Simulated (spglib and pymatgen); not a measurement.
Sr2CeIrO6: a form to analyse

```cif
data_Ce2Ir2O12Sr4
_chemical_formula_sum 'Sr4 Ce2 Ir2 O12'
_space_group_name_H-M_alt 'P21/c'
_space_group_IT_number 14
_space_group_name_Hall '-P 2ybc'
_cell_length_a 5.84289
_cell_length_b 5.88452
_cell_length_c 10.07103
_cell_angle_alpha 90.000
_cell_angle_beta 124.991
_cell_angle_gamma 90.000
loop_
_space_group_symop_operation_xyz
  'x, y, z'
  '-x, -y, -z'
  '-x, y+1/2, -z+1/2'
  'x, -y+1/2, z+1/2'
loop_
_atom_site_label
_atom_site_type_symbol
_atom_site_symmetry_multiplicity
_atom_site_Wyckoff_symbol
_atom_site_fract_x
_atom_site_fract_y
_atom_site_fract_z
_atom_site_occupancy
Sr1 Sr 4 e 0.23853 0.03707 0.24857 1
Ce1 Ce 2 b 0.50000 0.50000 0.50000 1
Ir1 Ir 2 c 0.00000 0.00000 0.50000 1
O1 O 4 e 0.31077 0.48239 0.23534 1
O2 O 4 e 0.15727 0.27276 0.45966 1
O3 O 4 e 0.76443 0.29489 0.04007 1
```

Task: Treat the ions as point charges Sr +2, Ce +4, Ir +4, O -2: what are the Madelung potentials and the lattice sum per formula unit?

Result: Ewald energy -341.36 eV per Sr2CeIrO6 (-32936 kJ/mol). Potentials: Sr (4e) -19.73 V, Ce (2b) -38.88 V, Ir (2c) -45.03 V, O (4e at 0.311, 0.482, 0.235) 22.43 V, O (4e at 0.157, 0.273, 0.460) 22.31 V, O (4e at 0.764, 0.295, 0.040) 22.30 V (zero of potential: the cell average). This is the point-charge term alone, without repulsion, polarisation or covalency.

Coordinates from mp-6603 of the Materials Project (computed, not measured). (spglib and pymatgen; tolerance 0.01 Å.)
